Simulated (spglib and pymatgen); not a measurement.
**TlS structure problem**

Space group R-3m, hexagonal axes (No. 166); a = 4.003 Å, b = 4.003 Å, c = 21.911 Å, α = 90.00°, β = 90.00°, γ = 120.00°

```tsv
atom	site	symmetry	x	y	z
Tl	3a	-3m	0.0000	0.0000	0.0000
Tl	3b	-3m	0.0000	0.0000	0.5000
S	6c	3m	0.0000	0.0000	0.2649
```

**Question.** Compute the powder pattern for Co Kα radiation (λ = 1.79026 Å).

**Answer.** Simulated powder pattern, Co Kα, λ = 1.79026 Å (kinematic, ideal powder, no thermal factors, no anomalous dispersion; the 30 strongest lines at most, above 1 %, up to 2θ = 90°):

```
2θ (°)  I/Imax (%)          hkl
------  ----------  -----------
28.38           32       (0006)
31.43           71   (0 1 -1 2)
35.59          100   (1 0 -1 4)
49.23           39   (0 1 -1 8)
53.14           34   (1 1 -2 0)
57.80           16  (1 0 -1 10)
58.71          7.2   (0 0 0 12)
61.33           26   (1 1 -2 6)
63.05           11   (2 0 -2 2)
65.60           18   (0 2 -2 4)
75.35           12   (2 0 -2 8)
77.74          8.2  (0 1 -1 14)
82.37          6.5  (0 2 -2 10)
83.15           17  (1 1 -2 12)
86.96           10   (1 2 -3 2)
89.25           17   (2 1 -3 4)
89.31          6.8  (1 0 -1 16)
```

The structure is the DFT-relaxed one (GGA, GGA+U or r2SCAN) of Materials Project entry mp-998912. Worked out with spglib and pymatgen to 0.01 Å.
